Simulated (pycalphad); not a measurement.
Computed with pycalphad from the COST 507 light-alloy database (1999), at 1 atm. These are 1990s assessments: newer ones move some temperatures and phases. Phase fractions are per mole of atoms. Kinetics are ignored, which matters at the lower temperatures.

Q: Give the equilibrium state of Sn-79.78Zr (wt.%) at 1650 K.

A: 
```
T = 1650.00 K, P = 101325 Pa, N = 1 mol of atoms
G = -152743 J/mol, H = 18101 J/mol, S = 103.54 J/(mol K)  (SER reference)
chemical potentials (J/mol): Sn -349349, Zr -114455
phase             fraction      x(Sn)      x(Zr)
BCC_A2              0.8263     0.1184     0.8816
SN3ZR5              0.1737     0.3750     0.6250
```

Q: Give the equilibrium state of Sn-79.78Zr (wt.%) at 700 K.

A: SNZR4, fraction 0.814, with 75.5 Zr wt.%; hcp, fraction 0.186, with 99.90 Zr wt.%.

Database names, with the compositions (at.%) that they take in these runs: SN3ZR5: Zr 62 Sn 38; SNZR4: Zr 80 Sn 20. BCC_A2 is bcc.
